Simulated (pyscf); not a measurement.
`[SiH3][SiH2][SiH3]` + `[Cl][Ge][Cl]` [singlet] → `[SiH3][SiH]([SiH3])[Cl]` + `[Cl][GeH]` [singlet] (four-centre exchange; singlet surface; H–Si, Cl–Ge broken, Cl–Si, Ge–H formed). Single points on ωB97X-D3(BJ)/def2-SVP structures (PySCF, gas phase). Energies in kcal/mol from the separated reactants.

```json
[
 {"level": "ωB97X-D3(BJ)/def2-TZVP", "barrier": "14.3", "reaction energy": "+13.0"},
 {"level": "r²SCAN/def2-TZVP", "barrier": "17.2", "reaction energy": "+14.5"},
 {"level": "B3LYP-D3(BJ)/def2-TZVP", "barrier": "[?]", "reaction energy": "[?]"},
 {"level": "M06-2X/def2-TZVP", "barrier": "18.0", "reaction energy": "+12.9"},
 {"level": "ωB97M-D3(BJ)/def2-TZVP", "barrier": "18.2", "reaction energy": "+12.4"},
 {"level": "HF/def2-TZVP", "barrier": "[?]", "reaction energy": "+11.0"}
]
```

Q: Fill in the missing entries.

A: 
- B3LYP-D3(BJ)/def2-TZVP, barrier: 17.6
- B3LYP-D3(BJ)/def2-TZVP, reaction energy: +13.6
- HF/def2-TZVP, barrier: 38.4

The functionals in the table span 3.9 kcal/mol in this barrier, from ωB97X-D3(BJ) to ωB97M-D3(BJ)/def2-TZVP. On the reactant side the descent ends in a complex, 8.0 kcal/mol under the separated species and 22.3 kcal/mol under the saddle at ωB97X-D3(BJ)/def2-TZVP. On the product side the descent ends in a bound adduct, 10.8 kcal/mol under the separated species and 12.1 kcal/mol under the saddle at ωB97X-D3(BJ)/def2-TZVP. This is the saddle that the search found; another between the same sides may lie lower. Elements up to Kr have no core potential and no relativistic terms here.
